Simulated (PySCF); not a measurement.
Gas-phase reaction: 3 SiH2 + 3 C5H8 (cyclic) → 3 CH3SiH3 + 4 C3H3 (propargyl)

Computed with PySCF and rigid-rotor harmonic-oscillator thermochemistry at 1 bar. † marks an energy on the PBE0/def2-TZVP geometry and frequencies; other levels use their own. MP2 freezes the core. 6-31G* has spherical d functions here. Open shells (unrestricted): C3H3 (propargyl) (multiplicity 2); the rest are closed-shell singlets. MP2 isn't extrapolated to the basis-set limit; its ΔH°(298 K) is 600.9 kJ in def2-SVP and 551.7 kJ in def2-TZVPP. The harmonic model lacks anharmonicity and excited electronic states, which grow with temperature; levels with a mode under 35 cm⁻¹ are left out. Internal rotation in CH3SiH3 is treated as a harmonic vibration of one conformer, which makes the entropy rough. Warning, spin contamination: C3H3 (propargyl) (HF/6-31G*, MP2/def2-SVP†).

```csv
level,"ΔE electronic, kJ","ΔH°(298 K), kJ","ΔS°(298 K), J/K","ΔG°(1600 K), kJ"
BLYP/def2-TZVP†,303,220,290,-329
HF/6-31G*,296,188,295,-388
MP2/def2-SVP†,684,601,290,51
PBE/def2-TZVP†,442,359,290,-191
PBE0/def2-SVP†,560,478,290,-72
r2SCAN/def2-TZVP†,345,263,290,-287
```
ΔH° is lowest at HF/6-31G* and highest at MP2/def2-SVP†. No reference value is set beside these.
